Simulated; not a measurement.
Related cells compared by their work function (top / bottom face where they differ).

Cell A: a slab of TiN (rock salt, Fm-3m) cut along (100), 14 atoms, square cell of 3.00 Å (9.0 Å²), symmetry P4/mmm, 12.9 Å thick under 16 Å of vacuum, in-plane vectors held at the crystal's; planes from bottom to top: TiN × 7; all atoms within 0.5 Å of the crystal's sites, so no reconstruction; partly filled levels (a metallic host or states in the gap) with PBE; spin state with PBE: no moments, k-point mesh 10×10×1.
```yaml
crystal:
  lattice:
    - [3.00310, 0.00000, 0.00000]
    - [0.00000, 3.00310, 0.00000]
    - [0.00000, 0.00000, 28.74109]
  atoms:
    - { symbol: Ti, position: [0.00000, 0.00000, 0.28219] }
    - { symbol: N, position: [0.50000, 0.50000, 0.27618] }
    - { symbol: Ti, position: [0.50000, 0.50000, 0.35234] }
    - { symbol: N, position: [0.00000, 0.00000, 0.35175] }
    - { symbol: Ti, position: [0.00000, 0.00000, 0.42594] }
    - { symbol: N, position: [0.50000, 0.50000, 0.42619] }
    - { symbol: Ti, position: [0.50000, 0.50000, 0.50000] }
    - { symbol: N, position: [0.00000, 0.00000, 0.50000] }
    - { symbol: Ti, position: [0.00000, 0.00000, 0.57406] }
    - { symbol: N, position: [0.50000, 0.50000, 0.57381] }
    - { symbol: Ti, position: [0.50000, 0.50000, 0.64766] }
    - { symbol: N, position: [0.00000, 0.00000, 0.64825] }
    - { symbol: Ti, position: [0.00000, 0.00000, 0.71781] }
    - { symbol: N, position: [0.50000, 0.50000, 0.72382] }
```

Cell B: a slab of TiN (rock salt, Fm-3m) cut along (111), 13 atoms, hexagonal cell of 3.00 Å (7.8 Å²), symmetry P-3m1, 14.5 Å thick under 16 Å of vacuum, in-plane vectors held at the crystal's; planes from bottom to top: Ti | N | Ti | N | Ti | N | Ti | N | Ti | N | Ti | N | Ti; all atoms within 0.5 Å of the crystal's sites, so no reconstruction; partly filled levels (a metallic host or states in the gap) with PBE; spin state with PBE: parallel moments, net moment 1.0 μB a cell, k-point mesh 11×11×1.
```xyz
13
Lattice="3.0031 0.0000 0.0000 1.5016 2.6008 0.0000 0.0000 0.0000 30.7121" Properties=species:S:1:pos:R:3 pbc="T T T"
Ti    -0.0022     0.0145     8.1016
N      3.0009     1.7484     9.1954
Ti     1.4995     0.8817    10.4343
N     -0.0020     0.0149    11.6851
Ti     3.0012     1.7489    12.9223
N      1.4998     0.8823    14.1257
Ti    -0.0016     0.0156    15.3621
N      3.0016     1.7495    16.5986
Ti     1.5002     0.8825    17.8020
N     -0.0012     0.0160    19.0393
Ti     3.0020     1.7500    20.2902
N      1.5006     0.8832    21.5292
Ti    -0.0009     0.0164    22.6229
```

Cell C: a slab of TiN (rock salt, Fm-3m) cut along (111), 13 atoms, hexagonal cell of 3.00 Å (7.8 Å²), symmetry P-3m1, 14.3 Å thick under 16 Å of vacuum, in-plane vectors held at the crystal's; planes from bottom to top: N | Ti | N | Ti | N | Ti | N | Ti | N | Ti | N | Ti | N; all atoms within 0.5 Å of the crystal's sites, so no reconstruction; partly filled levels (a metallic host or states in the gap) with PBE; spin state with PBE: no moments, k-point mesh 11×11×1.
```
CELL_PARAMETERS angstrom
      3.00310     0.00000     0.00000
      1.50155     2.60076     0.00000
      0.00000     0.00000    30.71214
ATOMIC_POSITIONS crystal
  N  0.00000 0.00000 0.26738
  Ti 0.66667 0.66667 0.29246
  N  0.33333 0.33333 0.34266
  Ti 0.00000 0.00000 0.37950
  N  0.66667 0.66667 0.42002
  Ti 0.33333 0.33333 0.45988
  N  0.00000 0.00000 0.50000
  Ti 0.66667 0.66667 0.54012
  N  0.33333 0.33333 0.57998
  Ti 0.00000 0.00000 0.62050
  N  0.66667 0.66667 0.65734
  Ti 0.33333 0.33333 0.70754
  N  0.00000 0.00000 0.73262
```

All numbers come from an electronic-structure code, plane waves with PAW, the program's default PAW set, cutoff 420 eV, 500 eV for r2SCAN. The structures are at rest with PBE, within the held lattices; other levels are single points on them. Neutral cells; Fermi-Dirac smearing of at most 0.05 eV in the solids, energies taken to zero width. The lattices are those relaxed with PBE, so at other levels the solids can be strained, which adds to the spread. The structures are the rest points that the relaxations reached, not proven lowest. Spin states are those reached from the starting moments, not proven ground states. Values are for these cell sizes. A dispersion term ran beside these levels; it doesn't touch the electrons. Cell B has a net moment of 1.2 μB with r2SCAN and 1.0 μB with PBE. Vacuum level less Fermi level; the slabs are metallic.

Q: Give the work function (top / bottom face where they differ) (eV) at the level r2SCAN, cell by cell.

A: 
```csv
system,r2SCAN
A,2.79
B,4.57
C,6.97
```

With r2SCAN the top face's value is lowest for A and highest for C.

Q: And at the other levels?

A: 
| system | PBE |
|---|---|
| A | 2.88 |
| B | 4.55 |
| C | 6.79 |

With PBE the top face's value is lowest for A and highest for C.
